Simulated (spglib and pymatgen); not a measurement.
```cif
data_BaCo2GdO5
_chemical_formula_sum 'Ba1 Gd1 Co2 O5'
_space_group_name_H-M_alt 'P4/mmm'
_space_group_IT_number 123
_space_group_name_Hall '-P 4 2'
_cell_length_a 3.86891
_cell_length_b 3.86891
_cell_length_c 7.58159
_cell_angle_alpha 90.000
_cell_angle_beta 90.000
_cell_angle_gamma 90.000
loop_
_atom_site_label
_atom_site_type_symbol
_atom_site_symmetry_multiplicity
_atom_site_Wyckoff_symbol
_atom_site_fract_x
_atom_site_fract_y
_atom_site_fract_z
_atom_site_occupancy
Ba1 Ba 1 c 0.50000 0.50000 0.00000 1
Gd1 Gd 1 d 0.50000 0.50000 0.50000 1
Co1 Co 2 g 0.00000 0.00000 0.26051 1
O1 O 1 a 0.00000 0.00000 0.00000 1
O2 O 4 i 0.00000 0.50000 0.30757 1
```

Problem. Which lines does a powder of this crystal give with Cu Kα radiation (λ = 1.54184 Å)?

Solution. Simulated powder pattern, Cu Kα, λ = 1.54184 Å (kinematic, ideal powder, no thermal factors, no anomalous dispersion; the 30 strongest lines at most, above 1 %, up to 2θ = 90°):

```json
[
 {"2θ (°)": "11.67", "d (Å)": "7.582", "I/Imax (%)": "2.6", "hkl": "(001)"},
 {"2θ (°)": "22.99", "d (Å)": "3.869", "I/Imax (%)": "16", "hkl": "(100)"},
 {"2θ (°)": "23.47", "d (Å)": "3.791", "I/Imax (%)": "5.9", "hkl": "(002)"},
 {"2θ (°)": "25.85", "d (Å)": "3.446", "I/Imax (%)": "1.2", "hkl": "(101)"},
 {"2θ (°)": "32.73", "d (Å)": "2.736", "I/Imax (%)": "43", "hkl": "(110)"},
 {"2θ (°)": "33.08", "d (Å)": "2.708", "I/Imax (%)": "100", "hkl": "(102)"},
 {"2θ (°)": "40.67", "d (Å)": "2.218", "I/Imax (%)": "19", "hkl": "(112)"},
 {"2θ (°)": "42.74", "d (Å)": "2.116", "I/Imax (%)": "1.3", "hkl": "(103)"},
 {"2θ (°)": "46.97", "d (Å)": "1.934", "I/Imax (%)": "28", "hkl": "(200)"},
 {"2θ (°)": "48.00", "d (Å)": "1.895", "I/Imax (%)": "10", "hkl": "(004)"},
 {"2θ (°)": "52.92", "d (Å)": "1.730", "I/Imax (%)": "3.9", "hkl": "(210)"},
 {"2θ (°)": "53.16", "d (Å)": "1.723", "I/Imax (%)": "3.2", "hkl": "(202)"},
 {"2θ (°)": "53.86", "d (Å)": "1.702", "I/Imax (%)": "3.9", "hkl": "(104)"},
 {"2θ (°)": "58.65", "d (Å)": "1.574", "I/Imax (%)": "38", "hkl": "(212)"},
 {"2θ (°)": "59.31", "d (Å)": "1.558", "I/Imax (%)": "20", "hkl": "(114)"},
 {"2θ (°)": "68.61", "d (Å)": "1.368", "I/Imax (%)": "8.4", "hkl": "(220)"},
 {"2θ (°)": "69.42", "d (Å)": "1.354", "I/Imax (%)": "13", "hkl": "(204)"},
 {"2θ (°)": "73.62", "d (Å)": "1.287", "I/Imax (%)": "1.4", "hkl": "(222)"},
 {"2θ (°)": "74.21", "d (Å)": "1.278", "I/Imax (%)": "3.4", "hkl": "(214)"},
 {"2θ (°)": "78.12", "d (Å)": "1.223", "I/Imax (%)": "7.2", "hkl": "(310)"},
 {"2θ (°)": "78.31", "d (Å)": "1.221", "I/Imax (%)": "8.1", "hkl": "(302)"},
 {"2θ (°)": "79.85", "d (Å)": "1.201", "I/Imax (%)": "7.4", "hkl": "(106)"},
 {"2θ (°)": "82.92", "d (Å)": "1.164", "I/Imax (%)": "4.6", "hkl": "(312)"},
 {"2θ (°)": "84.45", "d (Å)": "1.147", "I/Imax (%)": "1.3", "hkl": "(116)"},
 {"2θ (°)": "88.06", "d (Å)": "1.109", "I/Imax (%)": "7.0", "hkl": "(224)"}
]
```

The structure is the DFT-relaxed one (GGA, GGA+U or r2SCAN) of Materials Project entry mp-1080062. Worked out with spglib and pymatgen to 0.01 Å.
